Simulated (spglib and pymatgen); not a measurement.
The cell below is in an arbitrary setting: basis, origin, orientation and order of atoms are not standard.

```yaml
crystal:
  lattice:
    - [-0.21458, 3.34466, -2.53232]
    - [-1.72103, 0.62214, 7.93564]
    - [7.64931, -1.74201, 4.01907]
  atoms:
    - { symbol: Ce, position: [0.23993, 0.43916, 0.70684] }
    - { symbol: Ce, position: [0.74047, 0.93970, 0.20684] }
    - { symbol: Ce, position: [0.31671, 0.43970, 0.28308] }
    - { symbol: Ce, position: [0.81617, 0.93916, 0.78308] }
    - { symbol: Ni, position: [0.62526, 0.12829, 0.40304] }
    - { symbol: Ni, position: [0.80910, 0.62829, 0.08688] }
    - { symbol: Ni, position: [0.74754, 0.25057, 0.90304] }
    - { symbol: Ni, position: [0.93138, 0.75057, 0.58688] }
    - { symbol: Pt, position: [0.15888, 0.65969, 0.90526] }
    - { symbol: Pt, position: [0.21836, 0.71917, 0.40526] }
    - { symbol: Pt, position: [0.33828, 0.15969, 0.58466] }
    - { symbol: Pt, position: [0.39776, 0.21917, 0.08466] }
```

Question: Find the space group, the conventional cell and the occupied Wyckoff positions.

Answer: Orthorhombic, point group mmm, Pearson symbol oP12; the primitive cell holds 12 atoms. Sites, in one of the equivalent choices of origin:

Space group Pnma (No. 62); a = 6.977 Å, b = 4.201 Å, c = 7.749 Å, α = 90.00°, β = 90.00°, γ = 90.00°

```
atom  site  symmetry       x       y       z
----  ----  --------  ------  ------  ------
Ce      4c       .m.  0.0003  0.7500  0.2881
Ni      4c       .m.  0.1889  0.2500  0.0919
Pt      4c       .m.  0.2797  0.2500  0.4103
```

Structure: Materials Project mp-1103296, relaxed with DFT. Analysis: spglib and pymatgen, 0.01 Å.
